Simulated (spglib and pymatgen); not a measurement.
Li(LuGe)4 structure problem

An unreduced description of a crystal follows.

```yaml
crystal:
  lattice:
    - [-6.95819, 0.00000, 7.51509]
    - [0.00000, 14.30770, -7.51509]
    - [-6.95819, 0.00000, 0.00000]
  atoms:
    - { symbol: Ge, position: [0.92754, 0.20605, 0.09584] }
    - { symbol: Ge, position: [0.88615, 0.49263, 0.68105] }
    - { symbol: Ge, position: [0.33823, 0.99263, 0.53296] }
    - { symbol: Ge, position: [0.11105, 0.49263, 0.95615] }
    - { symbol: Ge, position: [0.33823, 0.49263, 0.99606] }
    - { symbol: Ge, position: [0.88615, 0.99263, 0.75213] }
    - { symbol: Ge, position: [0.65897, 0.49263, 0.17532] }
    - { symbol: Ge, position: [0.06966, 0.77921, 0.45372] }
    - { symbol: Ge, position: [0.06966, 0.27921, 0.61244] }
    - { symbol: Ge, position: [0.49650, 0.70605, 0.18560] }
    - { symbol: Ge, position: [0.50070, 0.27921, 0.68140] }
    - { symbol: Ge, position: [0.65897, 0.99263, 0.71222] }
    - { symbol: Ge, position: [0.92754, 0.70605, 0.25456] }
    - { symbol: Ge, position: [0.11105, 0.99263, 0.02723] }
    - { symbol: Ge, position: [0.49650, 0.20605, 0.02688] }
    - { symbol: Ge, position: [0.50070, 0.77921, 0.52268] }
    - { symbol: Li, position: [0.77057, 0.49263, 0.41965] }
    - { symbol: Li, position: [0.77057, 0.99263, 0.24469] }
    - { symbol: Li, position: [0.22663, 0.99263, 0.28863] }
    - { symbol: Li, position: [0.22663, 0.49263, 0.46359] }
    - { symbol: Lu, position: [0.21447, 0.64538, 0.15253] }
    - { symbol: Lu, position: [0.30124, 0.37011, 0.72160] }
    - { symbol: Lu, position: [0.69596, 0.61515, 0.82688] }
    - { symbol: Lu, position: [0.78273, 0.83988, 0.55575] }
    - { symbol: Lu, position: [0.45092, 0.37011, 0.07192] }
    - { symbol: Lu, position: [0.21447, 0.14538, 0.62401] }
    - { symbol: Lu, position: [0.45092, 0.87011, 0.23172] }
    - { symbol: Lu, position: [0.08823, 0.14538, 0.25025] }
    - { symbol: Lu, position: [0.78273, 0.33988, 0.08427] }
    - { symbol: Lu, position: [0.54628, 0.61515, 0.47656] }
    - { symbol: Lu, position: [0.30124, 0.87011, 0.88140] }
    - { symbol: Lu, position: [0.69596, 0.11515, 0.98668] }
    - { symbol: Lu, position: [0.54628, 0.11515, 0.63636] }
    - { symbol: Lu, position: [0.90897, 0.33988, 0.45803] }
    - { symbol: Lu, position: [0.90897, 0.83988, 0.92951] }
    - { symbol: Lu, position: [0.08823, 0.64538, 0.77877] }
```

Q: Reduce this cell to its standard setting and name the space group.

A: Orthorhombic, point group mmm, Pearson symbol oP36; the primitive cell holds 36 atoms. Sites, in one of the equivalent choices of origin:

Space group Pnma (No. 62); a = 6.9582 Å, b = 14.3077 Å, c = 7.5151 Å, α = β = γ = 90.00°

| atom | site | symmetry | x | y | z |
|---|---|---|---|---|---|
| Li | 4c | .m. | 0.1625 | 0.2500 | 0.5220 |
| Lu | 8d | 1 | 0.3299 | 0.1275 | 0.1752 |
| Lu | 8d | 1 | 0.0143 | 0.5972 | 0.1869 |
| Ge | 4c | .m. | 0.0184 | 0.2500 | 0.0896 |
| Ge | 4c | .m. | 0.2145 | 0.7500 | 0.3624 |
| Ge | 8d | 1 | 0.1706 | 0.0366 | 0.4655 |

The structure is the DFT-relaxed one (GGA, GGA+U or r2SCAN) of Materials Project entry mp-1211602. Analysis: spglib and pymatgen, 0.01 Å.
